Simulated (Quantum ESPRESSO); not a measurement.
## A self-consistent single point of SiC (P1, 8 atoms in the cell) with Quantum ESPRESSO

Computed with PBE, GBRV 1.5 ultrasoft (PBE) pseudopotentials (plane waves; Quantum ESPRESSO 7.5).

Input:

```fortran
&control
 calculation = 'scf',
 prefix = 'SiC',
 outdir = './out',
 pseudo_dir = './',
 tprnfor = .true.,
 tstress = .true.,
/
&system
 ibrav = 0,
 nat = 8,
 ntyp = 2,
 ecutwfc = 40,
 ecutrho = 200,
 occupations = 'smearing',
 smearing = 'cold',
 degauss = 0.019992,
/
&electrons
 conv_thr = 1.0d-8,
/
ATOMIC_SPECIES
Si    28.0850  si_pbe_v1.uspp.F.UPF
C     12.0110  c_pbe_v1.2.uspp.F.UPF
ATOMIC_POSITIONS crystal
Si    0.0011160000    0.0024530000    0.0031980000
Si   -0.0007020000   -0.0024730000    0.4994700000
Si    0.6649410000    0.3402630000    0.7529530000
Si    0.3298820000    0.6743080000    0.2502820000
C    -0.0002950000   -0.0013720000    0.8094060000
C     0.0071420000   -0.0087100000    0.3109770000
C     0.6652360000    0.3281350000    0.5651250000
C     0.3326800000    0.6673960000    0.0598490000
K_POINTS automatic
10 10 3  0 0 0
CELL_PARAMETERS angstrom
   3.0805100000     0.0000000000     0.0000000000
  -1.5402550000     2.6678000000     0.0000000000
   0.0000000000     0.0000000000    10.0848000000
```

Output (repeated stretches shortened):

```
     G-vector sticks info
     --------------------
     sticks:   dense  smooth     PW     G-vecs:    dense   smooth      PW
     Sum         463     379    121                26695    19091    3271

     bravais-lattice index     =            0
     lattice parameter (alat)  =       5.8213  a.u.
     unit-cell volume          =     559.2935 (a.u.)^3
     number of atoms/cell      =            8
     number of atomic types    =            2
     number of electrons       =        32.00
     number of Kohn-Sham states=           20
     kinetic-energy cutoff     =      40.0000  Ry
     charge density cutoff     =     200.0000  Ry
     scf convergence threshold =      1.0E-08
     mixing beta               =       0.7000
     number of iterations used =            8  plain     mixing
     Exchange-correlation= SLA  PW   PBE  PBE
                           (   1   4   3   4   0   0   0)

     crystal axes: (cart. coord. in units of alat)
               a(1) = (   1.000000   0.000000   0.000000 )
               a(2) = (  -0.500000   0.866025   0.000000 )
               a(3) = (   0.000000   0.000000   3.273744 )

     reciprocal axes: (cart. coord. in units 2 pi/alat)
               b(1) = (  1.000000  0.577350 -0.000000 )
               b(2) = (  0.000000  1.154701  0.000000 )
               b(3) = (  0.000000 -0.000000  0.305461 )

     ./si_pbe_v1.uspp.F.UPF
     Pseudo is Ultrasoft + core correction, Zval =  4.0
     Using radial grid of  899 points,  6 beta functions with:
     Q(r) pseudized with  8 coefficients,  rinner =    0.900   0.900   0.900
                                                       0.900   0.900

     ./c_pbe_v1.2.uspp.F.UPF
     Pseudo is Ultrasoft + core correction, Zval =  4.0
     Using radial grid of  721 points,  4 beta functions with:
     Q(r) pseudized with  8 coefficients,  rinner =    1.100   1.100   1.100

     atomic species   valence    mass     pseudopotential
     Si                4.00    28.08500     Si( 1.00)
     C                 4.00    12.01100     C ( 1.00)

     No symmetry found

   Cartesian axes

     site n.     atom                  positions (alat units)
         1        Si     tau(   1) = (  -0.0001105   0.0021244   0.0104694  )
         2        Si     tau(   2) = (   0.0005345  -0.0021417   1.6351367  )
         3        Si     tau(   3) = (   0.4948095   0.2946764   2.4649751  )
         4        Si     tau(   4) = (  -0.0072720   0.5839679   0.8193591  )
         5        C      tau(   5) = (   0.0003910  -0.0011882   2.6497877  )
         6        C      tau(   6) = (   0.0114970  -0.0075431   1.0180590  )
         7        C      tau(   7) = (   0.5011685   0.2841733   1.8500744  )
         8        C      tau(   8) = (  -0.0010180   0.5779819   0.1959303  )

     number of k points=   152  Marzari-Vanderbilt smearing, width (Ry)=  0.0200

     Number of k-points >= 100: set verbosity='high' to print them.

     Dense  grid:    26695 G-vectors     FFT dimensions: (  27,  27,  90)

     Smooth grid:    19091 G-vectors     FFT dimensions: (  24,  24,  80)

     Initial potential from superposition of free atoms

     starting charge      31.9972, renormalised to      32.0000

     Self-consistent Calculation

     iteration #  1     ecut=    40.00 Ry     beta= 0.70
     Davidson diagonalization with overlap
     ethr =  1.00E-02,  avg # of iterations =  2.9

     total energy              =     -83.84204572 Ry
     estimated scf accuracy    <       1.74067219 Ry

     iteration #  2     ecut=    40.00 Ry     beta= 0.70
     Davidson diagonalization with overlap
     ethr =  5.44E-03,  avg # of iterations =  2.0

     total energy              =     -84.34940142 Ry
     estimated scf accuracy    <       0.62918186 Ry

     iteration #  3     ecut=    40.00 Ry     beta= 0.70
     Davidson diagonalization with overlap
     ethr =  1.97E-03,  avg # of iterations =  2.2

     WARNING: integrated charge=    32.00000980, expected=    32.00000000

     total energy              =     -84.43358158 Ry
     estimated scf accuracy    <       0.10590752 Ry

   [... 6 blocks of this kind left out ...]

     iteration # 10     ecut=    40.00 Ry     beta= 0.70
     Davidson diagonalization with overlap
     ethr =  2.06E-09,  avg # of iterations =  4.1

     total energy              =     -84.45789354 Ry
     estimated scf accuracy    <       0.00000008 Ry

     iteration # 11     ecut=    40.00 Ry     beta= 0.70
     Davidson diagonalization with overlap
     ethr =  2.35E-10,  avg # of iterations =  2.6

     End of self-consistent calculation

     Number of k-points >= 100: set verbosity='high' to print the bands.

     the Fermi energy is    10.8050 ev

!    total energy              =     -84.45789355 Ry
     estimated scf accuracy    <          7.9E-09 Ry
     smearing contrib. (-TS)   =       0.00000000 Ry
     internal energy E=F+TS    =     -84.45789355 Ry

     The total energy is F=E-TS. E is the sum of the following terms:
     one-electron contribution =      22.19602938 Ry
     hartree contribution      =       9.42004951 Ry
     xc contribution           =     -32.47975035 Ry
     ewald contribution        =     -83.59422208 Ry

     convergence has been achieved in  11 iterations

     Forces acting on atoms (cartesian axes, Ry/au):

     atom    1 type  1   force =    -0.00234002   -0.00417983   -0.05158950
     atom    2 type  1   force =     0.00354278   -0.00506892    0.02783553
     atom    3 type  1   force =     0.01425850   -0.02003134   -0.02833941
     atom    4 type  1   force =     0.04779250   -0.03392651   -0.01491144
     atom    5 type  2   force =    -0.01231656    0.01795569    0.05586619
     atom    6 type  2   force =    -0.04891764    0.03351036    0.01257578
     atom    7 type  2   force =    -0.00255092    0.00700963   -0.03399659
     atom    8 type  2   force =     0.00053137    0.00473094    0.03255944

     Total force =     0.134633     Total SCF correction =     0.000227

          total   stress  (Ry/bohr**3)                   (kbar)     P=       30.20
   0.00029394  -0.00005452  -0.00006011           43.24       -8.02       -8.84
  -0.00005452   0.00024022   0.00005664           -8.02       35.34        8.33
  -0.00006011   0.00005664   0.00008176           -8.84        8.33       12.03

   JOB DONE.
```

The run converged in 11 iterations.

The starting cell was generated: these elements placed on a structure prototype, without a prior relaxation; it need not be a known phase or ordering of this composition. Its atoms were displaced at random from the sites of space group no. 186. With a pressure of about 3 GPa the cell is away from its equilibrium volume at this level. Forces in this geometry exceed 1 eV/Å.

Cost on one core of a shared machine: roughly 2 min.
